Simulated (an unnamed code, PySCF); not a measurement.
Breaking a bond: HCl, singlet.

- RKS-M06-2X/6-31G* = restricted M06-2X/6-31G*, spherical d (PySCF 2.14.0)
- NEVPT4(SD) = FIC NEVPT4(SD) on CASSCF(8,5)/def2-SVP, frozen core run with the unnamed code
- FCI = full CI/def2-SVP, frozen core run with the unnamed code

Energies relative to the lowest point of each curve near equilibrium, in kcal/mol:

```tsv
R / Å	RKS-M06-2X/6-31G*	NEVPT4(SD)
0.96	76.5	76.8
1.26	0.2	0.2
1.28	0.0	0.0
1.40	4.1	4.5
1.50	11.9	12.6
1.58	19.6	20.5
2.13	75.7	70.4
2.32	92.0	80.9
2.62	113.5	90.6
3.08	136.9	96.4
3.50	150.5	97.8
4.50	166.9	98.4
```

Task: Estimate the FCI values at these points.

Result: 0.96: 76.9; 1.26: 0.2; 1.28: 0.0; 1.40: 4.5; 1.50: 12.6; 1.58: 20.5; 2.13: 70.4; 2.32: 80.9; 2.62: 90.7; 3.08: 96.5; 3.50: 98.0; 4.50: 98.5 (kcal/mol).

The restricted form behind RKS-M06-2X/6-31G* keeps the bonding electrons paired and can't separate into open-shell fragments.
